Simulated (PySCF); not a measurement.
Gas-phase reaction: 2 TiCl3OH + H2 + 2 Cl → 2 TiCl4.H2O

Computed with PySCF and rigid-rotor harmonic-oscillator thermochemistry at 1 bar. † marks an energy on the PBE0/def2-TZVP geometry and frequencies; other levels use their own. 6-31G* has spherical d functions here. Open shells (unrestricted): Cl (multiplicity 2, electronic degeneracy 6); the rest are closed-shell singlets. Spin-orbit splitting is ignored; it lowers the true energy and changes the entropy of Cl. B3LYP is the form with VWN-RPA correlation. Adducts (TiCl4.H2O) have no counterpoise correction, and HF, PBE, BLYP, B3LYP and PBE0 lack dispersion. TiCl3OH, TiCl4.H2O: computed as isolated molecules; such fragments, hydroxides, amides, oligomers or adducts are transient or little studied in the gas. The harmonic model lacks anharmonicity and excited electronic states, which grow with temperature; levels with a mode under 35 cm⁻¹ are left out. Soft modes under 120 cm⁻¹ make the harmonic entropy rough for TiCl3OH, TiCl4.H2O. Warning, point group unlike the PBE0 one: TiCl3OH (HF/6-31G*).

ΔH° and ΔS° at 298 K: B3LYP/6-31G* -427 kJ, -375 J/K; B3LYP/def2-TZVP† -443 kJ, -386 J/K; HF/6-31G* -270 kJ, -392 J/K; HF/def2-TZVP† -293 kJ, -386 J/K.

Task: With the heat capacities included, give log10 K (1 bar) at 600, 800, 1000, 2000, 2500 K from B3LYP/6-31G*, B3LYP/def2-TZVP†, HF/6-31G*, HF/def2-TZVP†.

Result: 
```csv
T (K),B3LYP/6-31G*,B3LYP/def2-TZVP†,HF/6-31G*,HF/def2-TZVP†
600,17.5,18.3,2.9,5.3
800,8.2,8.7,-3.0,-1.1
1000,2.6,2.9,-6.5,-4.9
2000,-8.4,-8.5,-13.4,-12.4
2500,-10.6,-10.7,-14.8,-13.9
```
